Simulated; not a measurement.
# Se on Cu(100): change of the work function, part 3 of 3

Aim: the work function of Cu(100) at several coverages of Se (hollow site), and the dipole that each adsorbate carries.

Plane-wave DFT, PBE, built-in PAW.

So far, work function, upper face (eV): step 2 (the clean slab) 4.57; step 3 (17 atoms, coverage 0.25 ML, cell 2x2) 4.95.

### 4. The covered slab, k-mesh 12×12×1, coverage 1 ML

System of this step: Se/Cu(100). The cell holds 5 atoms: 4 Cu and 1 Se. Its edges and angles: a = 2.553 Å, b = 2.553 Å, c = 25.283 Å, α = 90.0°, β = 90.0°, γ = 90.0°. Vacuum lies along c.

Another coverage, to see how the dipoles act on each other as their distance changes.

input.yaml

```yaml
crystal:
  lattice:
    - [2.5526554801, 0.0, 0.0]
    - [0.0, 2.5526554801, 0.0]
    - [0.0, 0.0, 25.2832078508]
  atoms:
    - { symbol: Cu, position: [0.5, 0.5, 0.3559674885] }
    - { symbol: Cu, position: [0.0, 0.0, 0.4273587459] }
    - { symbol: Cu, position: [0.5, 0.5, 0.4999891624] }
    - { symbol: Cu, position: [0.0, 0.0, 0.5702587075] }
    - { symbol: Se, position: [0.5, 0.5, 0.6440325115] }
kpoints:
  mp_grid: { grid: [12, 12, 1] }
hamiltonian:
  xc: pbe
scf:
  occupations: { method: fermi_dirac, width: 0.1 }
  convergence: { dr2_threshold: 1.0e-08 }
efield:
  axis: 3
  dipole_correction: true
  ramp_position: 0.97
  ramp_width: 0.06
relax:
  f_tol: 0.02
  max_steps: 60
  constraints: [{ sites: [0, 1] }]
output:
  write_potential: true
  write_density: true
  volumetric_format: npy
```

Run with:

```
$ dft run input.yaml --threads 4 --pin off --max-ram 6144MiB --backend cpu --events-out ev --progress --plain --runs-dir out
```

Numbers of over 12 decimals in the logs are rounded to 6 here.

Log:

```text
[...]
Crystal: 5 atoms, lattice volume = 164.747 Å³
Basis set: ecut = 420 eV, 3233 PW (Γ), exchange–correlation on 36×36×360 points (8 copies of the dense FFT grid, shifted against one another)
Bands: 56, of which v1, the nominal top of the filled ones, is band 46 counted from 1 (45 counted from 0)
Symmetry: 8 space group operations
[...]
k-points: 28 of 144
[...]
SCF iter   1: F=—  HF=-31968.279456 eV  |F-HF|=—  |Δ(HF+E_count)|=         —  Δρ=2.76e-3  dr2=5.05e-2  ethr=1.77e-3  p=0.026 e·Å  D=2.81e-2 V/Å  ΔV_dip=-0.71 eV  dr2_dipole=1.27e-2  V_vac-E_F(+/−)=3.81/4.52 eV  ⟨swp⟩=8.9  Hψ=7036  notcnv=0  defer=34
[...]
SCF iter  10: F=-31968.286251 eV  HF=-31968.286250 eV  |F-HF|=9.97e-8  |Δ(HF+E_count)|=   7.78e-8  Δρ=2.09e-6  dr2=7.37e-9  ethr=1.09e-11  p=0.020 e·Å  D=2.25e-2 V/Å  ΔV_dip=-0.57 eV  dr2_dipole=2.07e-10  V_vac-E_F(+/−)=3.96/4.53 eV  ⟨swp⟩=8.4  Hψ=11261  notcnv=0
SCF 1 converged in 10 iterations: F = -31968.286251 eV  dr2 = 7.37e-9
[...]
relax step   1: F+E_penalty+E_count = -31968.28625050 eV  Δ(F+E_penalty+E_count) = +0.000e0 eV  max|allowed force component| = 1.196e0 eV/Å  Δτ_max = 0.0000 Å  (10 SCF iters, accepted)
[...]
SCF iter  11: F=-31968.422561 eV  HF=-31968.422561 eV  |F-HF|=6.13e-8  |Δ(HF+E_count)|=   3.02e-8  Δρ=1.64e-6  dr2=6.54e-9  ethr=1.09e-11  p=0.016 e·Å  D=1.77e-2 V/Å  ΔV_dip=-0.45 eV  dr2_dipole=1.07e-9  V_vac-E_F(+/−)=4.06/4.51 eV  ⟨swp⟩=9.3  Hψ=10075  notcnv=0
SCF 2 converged in 11 iterations: F = -31968.422561 eV  dr2 = 6.54e-9
relax step   2: F+E_penalty+E_count = -31968.42256142 eV  Δ(F+E_penalty+E_count) = -1.363e-1 eV  max|allowed force component| = 6.210e-1 eV/Å  Δτ_max = 0.1783 Å  (11 SCF iters, accepted)
SCF iter   1: F=—  HF=-31968.498342 eV  |F-HF|=—  |Δ(HF+E_count)|=         —  Δρ=4.95e-3  dr2=1.95e-1  ethr=1.35e-3  p=0.016 e·Å  D=1.77e-2 V/Å  ΔV_dip=-0.45 eV  dr2_dipole=8.62e-2  V_vac-E_F(+/−)=4.12/4.57 eV  ⟨swp⟩=5.7  Hψ=4732  notcnv=0  defer=48
[...]
SCF iter  12: F=-31968.489945 eV  HF=-31968.489945 eV  |F-HF|=2.43e-8  |Δ(HF+E_count)|=   6.93e-8  Δρ=6.03e-7  dr2=5.13e-10  ethr=1.09e-11  p=0.008 e·Å  D=8.62e-3 V/Å  ΔV_dip=-0.22 eV  dr2_dipole=7.58e-11  V_vac-E_F(+/−)=4.26/4.48 eV  ⟨swp⟩=8.4  Hψ=9071  notcnv=0
SCF 3 converged in 12 iterations: F = -31968.489945 eV  dr2 = 5.13e-10
relax step   3: F+E_penalty+E_count = -31968.48994467 eV  Δ(F+E_penalty+E_count) = -6.738e-2 eV  max|allowed force component| = 1.174e-1 eV/Å  Δτ_max = 0.2000 Å  (12 SCF iters, accepted)
SCF iter   1: F=—  HF=-31968.495777 eV  |F-HF|=—  |Δ(HF+E_count)|=         —  Δρ=2.15e-3  dr2=3.57e-2  ethr=4.34e-4  p=0.008 e·Å  D=8.62e-3 V/Å  ΔV_dip=-0.22 eV  dr2_dipole=1.60e-2  V_vac-E_F(+/−)=4.29/4.51 eV  ⟨swp⟩=4.6  Hψ=3653  notcnv=0  defer=74
[...]
SCF iter  10: F=-31968.493929 eV  HF=-31968.493929 eV  |F-HF|=7.85e-8  |Δ(HF+E_count)|=   1.21e-7  Δρ=2.29e-6  dr2=7.81e-9  ethr=1.09e-11  p=0.004 e·Å  D=4.49e-3 V/Å  ΔV_dip=-0.11 eV  dr2_dipole=3.73e-10  V_vac-E_F(+/−)=4.35/4.47 eV  ⟨swp⟩=7.6  Hψ=10592  notcnv=0
SCF 4 converged in 10 iterations: F = -31968.493929 eV  dr2 = 7.81e-9
relax step   4: F+E_penalty+E_count = -31968.49392893 eV  Δ(F+E_penalty+E_count) = -3.984e-3 eV  max|allowed force component| = 1.621e-2 eV/Å  Δτ_max = 0.0903 Å  (10 SCF iters, accepted)
[...]
WARN: The input density's exchange-correlation potential varies sharply where the density is thin. Do not read a vacuum level from v_tot or v_xc, or from such a field of the output density. On a cell that repeats whose density bears no net charge and no dipole along the vacuum's axis use v_es (v_loc + v_h of the components); under efield.dipole_correction with no amplitude use v_es + v_field, which holds any external [...]
SCF converged after 10 iterations
Free energy (F): -31968.493929 eV
[...]
Internal energy: -31968.435545 eV  (E = F + TS)
E sigma→0 (E₀):  -31968.464737 eV
Entropy (-TS):   -0.058384 eV (-11.677 meV/atom)
Fermi energy:    3.680352 eV
Dipole field:    D = 0.004520 V/Å  (p = 0.004115 e·Å, saw-weighted, corrected)
Work function:   Φ+ = 4.3547 eV   Φ− = 4.4689 eV
[...]
--- Forces (eV/Å), atoms counted from 1 ---
  atom   1  Cu     0.00000000     0.00000000     0.13490267
  atom   2  Cu    -0.00000000     0.00000000    -0.13039788
  atom   3  Cu    -0.00000000     0.00000000    -0.00007403
  atom   4  Cu     0.00000000     0.00000000     0.01174465
  atom   5  Se     0.00000000     0.00000000    -0.01621477
  max |Σ_I F_I| component: 3.94e-5 eV/Å
--- Band table (eV; the first three rows and the last of 28) ---
  k-point 0: bands = [... 42 lower, 2.0043, 2.1811, 2.1811, 2.2271, 3.9041, 6.2140, 7.4871, 7.4871, ... 6 higher]
  k-point 1: bands = [... 42 lower, 1.9577, 2.1586, 2.2244, 2.2330, 4.1949, 5.9177, 6.4588, 7.6066, ... 6 higher]
  k-point 2: bands = [... 42 lower, 1.9583, 2.0974, 2.2186, 2.6738, 3.3116, 4.8731, 7.0063, 7.9523, ... 6 higher]
  k-point 27: bands = [... 42 lower, 2.3021, 2.6086, 4.3480, 6.0632, 6.0632, 6.3677, 8.0238, 8.0238, ... 6 higher]
--- Relaxed structure (4 steps of the walk, 4 accepted, 0 SCFs on fresh bases) ---
  F+E_penalty+E_count = -31968.49392893 eV   max|allowed force component| = 1.621e-2 eV/Å
  atoms:
    - { symbol: Cu, position: [0.5, 0.5, 0.3559674885] }
    - { symbol: Cu, position: [0.0, 0.0, 0.4273587459] }
    - { symbol: Cu, position: [0.5, 0.5, 0.500212] }
    - { symbol: Cu, position: [0, 0.0, 0.572280] }
    - { symbol: Se, position: [0.5, 0.5, 0.662567] }
```

It took 22 s on 4 threads of Intel Xeon Platinum 8375C at 2.90GHz (Ice Lake), shared host; peak memory 0.71 GiB; 83 s of CPU time.

Step by step:

| step | energy less that of the first step (eV) | largest force component (eV/Å) |
| --- | --- | --- |
| 1 | 0.0000 | 1.1962 |
| 2 | -0.1363 | 0.6210 |
| 3 | -0.2037 | 0.1174 |
| 4 | -0.2077 | 0.0162 |

The run keeps the 8 symmetry operations that it works with, so distortions that break them were not tested.

The atoms that moved most (Å):

| atom | dx | dy | dz | length |
| --- | --- | --- | --- | --- |
| Se5 | 0.000 | 0.000 | 0.469 | 0.469 |
| Cu4 | 0.000 | 0.000 | 0.051 | 0.051 |
| Cu3 | 0.000 | 0.000 | 0.006 | 0.006 |

Final coordinates:

```xyz
5
Lattice="2.5527 0.0000 0.0000 0.0000 2.5527 0.0000 0.0000 0.0000 25.2832" Properties=species:S:1:pos:R:3
Cu    1.2763    1.2763    9.0000
Cu    0.0000    0.0000   10.8050
Cu    1.2763    1.2763   12.6470
Cu    0.0000    0.0000   14.4691
Se    1.2763    1.2763   16.7518
```

Numbers from this step:

```yaml
energy_at_zero_smearing: -31968.4647 eV
work_function_upper_face: 4.355 eV
work_function_lower_face: 4.469 eV
dipole_along_the_normal: 0.004115 e·Å
step_between_the_vacuum_levels: -0.1143 eV
```

Running mean over 1.805 Å of the planar mean; the ramp of the sawtooth is left out. Electron's electrostatic potential energy less the Fermi level against z:

| z (Å) | electron's electrostatic potential energy less the Fermi level (eV) |
| --- | --- |
| 3.5 | 4.47 |
| 4.0 | 4.47 |
| 4.5 | 4.47 |
| 5.0 | 4.47 |
| 5.5 | 4.46 |
| 6.0 | 4.43 |
| 6.5 | 4.34 |
| 7.0 | 4.01 |
| 7.5 | 2.61 |
| 8.0 | -1.49 |
| 8.5 | -6.21 |
| 9.0 | -8.33 |
| 9.5 | -8.65 |
| 10.0 | -8.75 |
| 10.5 | -8.81 |
| 11.0 | -8.73 |
| 11.5 | -8.49 |
| 12.0 | -8.49 |
| 12.5 | -8.68 |
| 13.0 | -8.67 |
| 13.5 | -8.61 |
| 14.0 | -8.74 |
| 14.5 | -8.74 |
| 15.0 | -7.34 |
| 15.5 | -5.38 |
| 16.0 | -5.05 |
| 16.5 | -6.91 |
| 17.0 | -6.68 |
| 17.5 | -3.48 |
| 18.0 | 0.250 |
| 18.5 | 3.17 |
| 19.0 | 4.10 |
| 19.5 | 4.30 |
| 20.0 | 4.34 |
| 20.5 | 4.35 |
| 21.0 | 4.35 |
| 21.5 | 4.35 |
| 22.0 | 4.35 |

The relaxation took 4 steps and lowered the energy by 0.21 eV; the largest force on the free atoms ends at 0.016 eV/Å.

The covered face has 4.35 eV, -0.22 eV against the clean one; the bare back face has moved by -0.11 eV, a measure of how thin the slab is.

### 5. Work function against coverage

This step: plane-wave DFT, PBE, built-in PAW; work function against coverage.

The runs are now put side by side.

This step gave:

| Item | Value |
| --- | --- |
| work function of the clean face | 4.571 eV |
| largest change of the work function | 0.3821 eV |

Work function of the covered face against coverage:

| coverage (adsorbates/nm²) | work function of the covered face (eV) |
| --- | --- |
| 0.00 | 4.57 |
| 3.84 | 4.95 |
| 15.35 | 4.35 |

The dipole per adsorbate comes from the change of the cell's dipole. Coverage, by row:

| coverage (1/nm²) | coverage (ML) | work function (eV) | change (eV) | dipole per adsorbate, positive end outwards (debye) | mean height of the added atoms over the highest substrate atom (Å) |
| --- | --- | --- | --- | --- | --- |
| 3.837 | 0.25 | 4.953 | 0.3821 | -0.295 | 1.561 |
| 15.35 | 1 | 4.355 | -0.216 | 0.018 | 2.283 |

### 6. What came out

* work function of the clean face: 4.57 eV
* work function at 0.25 ML: 4.95 eV
* work function at 1 ML: 4.35 eV
* dipole per adsorbate at 0.25 ML, positive end outwards: -0.29 D

**Reading.** Se raises the work function of Cu(100) at the lowest coverage, by 0.38 eV: the adsorbate layer has its negative end outwards. The change reverses its sign between the lowest and the highest coverage, while the adsorbate's height goes from 1.6 to 2.3 Å. At the highest coverage the adsorbates are pressed to about 2.6 Å, closer than unbonded atoms of this kind usually come, so a real layer may not reach it. The slab has 4 layers, at the tabulated experimental lattice constant, one starting site was run, and quantum-size effects of a slab this thin can reach one or two tenths of an eV.

[Logs are printed without paths, hosts, clocks, repeated set-up lines and the standing remarks that a program may print on its own settings, such as how far it seeks lower states.]

[Hosts, paths, dates, database ids (printed as entryN), source tags and the programs' standing remarks are cut or masked in the printed files.]

[Maps of the electrostatic potential energy from the program leave out the sawtooth potential of an applied field or a dipole correction, so their vacuum need not be flat; planar profiles and work functions include it.]
